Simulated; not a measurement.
The structure below was handed to an optimiser as a first guess. C2Al3, start arrangement: trigonal bipyramid, atoms in the order C-Al-Al-Al-C.

```xyz
5

C      1.2296     0.0000     0.0000
Al    -0.6148     1.0648     0.0000
Al    -0.6148    -1.0648     0.0000
Al     0.0000     0.0000     1.7463
C      0.0000     0.0000    -1.7463
```
Charge 0, spin multiplicity 2.

Calculation: B3LYP (VWN5)-D3(BJ)/def2-TZVP, unrestricted.

After 14 energy evaluations the energy has fallen by 204.3 kcal/mol and the atoms rearrange to a network that is planar, 4 bonds (3 Al with 1 neighbour, 1 C with 2 neighbours, 1 C with 3 neighbours). Against the start: No longer counted as bonds: C1–Al2 (2.13 → 2.45 Å), C1–Al3 (2.13 → 2.45 Å), Al2–Al3 (2.13 → 4.10 Å), Al2–Al4 (2.14 → 3.91 Å), Al3–Al4 (2.14 → 3.91 Å). Newly counted as bonds: C1–C5 (2.14 → 1.29 Å). The end point (C2v): not proven a minimum (small imaginary modes left: 31i cm⁻¹).

Final geometry:
Distances (Å): C1–Al4 1.987, C1–C5 1.289, Al2–C5 2.052, Al3–C5 2.052; angles (°): Al4–C1–C5 180.0, C1–C5–Al2 91.3, C1–C5–Al3 91.3, Al2–C5–Al3 177.4.

Another start of this set ends 6.11 kcal/mol lower at this level (planar, 5 bonds (2 Al with 1 neighbour, 1 Al with 2 neighbours, 2 C with 3 neighbours); C2v). At the end point <S²> = 0.76. The multiplicity was held at 2; other spin states were not compared, and one may lie lower. Bonds are judged by distance (1.2 times the sum of covalent radii, 1.32 for bridging hydrogen, 1.5 where pieces are held stiffly; atoms across a flat four-ring of two O, N, S or halogen bridges, and doubly bridged s-block atoms, are not joined).
